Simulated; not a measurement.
## Cost against accuracy: basis.ecutwfc for MnReB2 (P1, 8 atoms in the cell)

Cell: a = 3.0268 Å, b = 4.3204 Å, c = 5.7111 Å, α = 90.00°, β = 90.00°, γ = 90.00°.

Method of the run: LDA (PW92), PAW files made with PBE (plane waves).

Base settings: basis.ecutwfc = 30.9 Ry; kpoints.mp_grid.grid = 6 4 3; hamiltonian.xc = lda; hamiltonian.pseudopotentials = {kind: paw} (the program's default PAW files); magnetization.spin_polarized = true; scf.occupations.method = fermi_dirac; scf.occupations.width = 0.0073 Ry.

Misses are taken against the tightest run, 61.7 Ry, which need not be fully converged itself. The energy is the free energy per atom.

The count of work is k-points × plane waves × bands × iterations; it is no time, and leaves out set-up, grids and terms that scale otherwise. Core times come from one kind of shared machine and are given to one figure; runs under 30 s give none.

The program's pressure holds its estimate of the finite-basis (Pulay) stress, which hides part of the cutoff error; the uncorrected pressure shows it.

The starting cell comes from a database of computed structures (which also holds hypothetical and non-ambient phases and stackings), without a prior relaxation at this level. Its atoms were displaced at random from the sites of space group no. 26. The magnetic order is the one reached from the typed start; others were not searched systematically. In the base run, with a pressure of about -12 GPa the cell is away from its equilibrium volume at this level. In the base run, forces exceed 1 eV/Å. The program's pressure includes its estimate of the finite-basis (Pulay) stress. Without a gap this mesh is coarse (it stands for a supercell whose shortest vector is 17 Å).

The runs (basis.ecutwfc): 12.5 Ry | 15.4 Ry | 18.4 Ry | 21.7 Ry | 24.6 Ry | 27.9 Ry | 30.9 Ry | 35.6 Ry | 40.1 Ry | 46.3 Ry | 54 Ry | 61.7 Ry.

Problem. Which is the coarsest setting among those run that, with all tighter ones, holds the energy within 10 meV/atom of the reference, and what does it save?

Solution. 27.9 Ry, off by 5.8 meV/atom; it needs 0.30 of the reference's count of work and about 0.4 of the reference's time.

Problem. Which is the coarsest setting among those run that, with all tighter ones, holds the energy within 0.5 meV/atom of the reference, and what does it save?

Solution. 40.1 Ry, off by 0.37 meV/atom; its saving against the reference is no more than about a factor of 2 in the count of work.

Problem. What does the step from 12.5 Ry to 24.6 Ry buy?

Solution. It takes the miss in the energy from 9600 to 28 meV/atom, for 2.6 times the count of work.

| basis.ecutwfc | energy less reference (meV/atom) | pressure less reference (GPa) | largest difference in the force on any atom (eV/Å) | uncorrected pressure less reference (GPa) | count of work / reference | core time / reference (rough) |
|---|---|---|---|---|---|---|
| 12.5 Ry | 9578.54 | -30.86 | 2.762 | -574.21 | 0.090 | – |
| 15.4 Ry | 2827.07 | -0.13 | 1.375 | -222.08 | 0.12 | – |
| 18.4 Ry | 697.57 | 0.26 | 0.329 | -71.35 | 0.17 | – |
| 21.7 Ry | 131.85 | 0.78 | 0.129 | -16.48 | 0.21 | – |
| 24.6 Ry | 27.95 | 0.41 | 0.030 | -3.66 | 0.23 | – |
| 27.9 Ry | 5.83 | 0.14 | 0.010 | -0.65 | 0.30 | 0.4 |
| 30.9 Ry | 1.92 | 0.05 | 0.003 | -0.17 | 0.34 | 0.4 |
| 35.6 Ry | 0.60 | 0.01 | 0.001 | -0.02 | 0.44 | 0.5 |
| 40.1 Ry | 0.37 | 0.01 | 0.000 | 0.00 | 0.52 | 0.5 |
| 46.3 Ry | 0.17 | 0.00 | 0.000 | -0.01 | 0.64 | 0.6 |
| 54 Ry | 0.04 | 0.00 | 0.000 | 0.00 | 0.81 | 0.8 |
| 61.7 Ry | 0.00 | 0.00 | 0.000 | 0.00 | 1.0 | 1 |

Keys are those of the program.
